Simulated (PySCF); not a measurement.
Gas-phase reaction: 4 C₂H₃Cl = CCl₄ + C₃H₄ (propyne) + 2 C₂H₄

Energies from PySCF, thermal terms from the rigid-rotor harmonic-oscillator model, ideal gas at 1 bar. † marks an energy on the PBE0/def2-TZVP geometry and frequencies; other levels use their own. CCSD(T) freezes the core. All species are closed-shell singlets. CCSD(T) isn't extrapolated to the basis-set limit; its ΔH°(298 K) is 111.5 kJ in def2-SVP and 115.8 kJ in def2-TZVPP. The harmonic model lacks anharmonicity and excited electronic states, which grow with temperature; levels with a mode under 35 cm⁻¹ are left out.

```csv
level,"ΔE electronic, kJ","ΔH°(298 K), kJ","ΔS°(298 K), J/K","ΔG°(2000 K), kJ"
CCSD(T)/def2-SVP†,117,112,-59,217
HF/def2-TZVP†,141,135,-59,241
PBE/def2-SVP,133,128,-58,232
PBE/def2-TZVP†,136,130,-59,236
PBE0/def2-QZVP†,139,133,-59,239
ωB97X-V/def2-TZVP†,122,117,-59,222
```
ΔH° is lowest at CCSD(T)/def2-SVP† and highest at HF/def2-TZVP†. No reference value is set beside these.
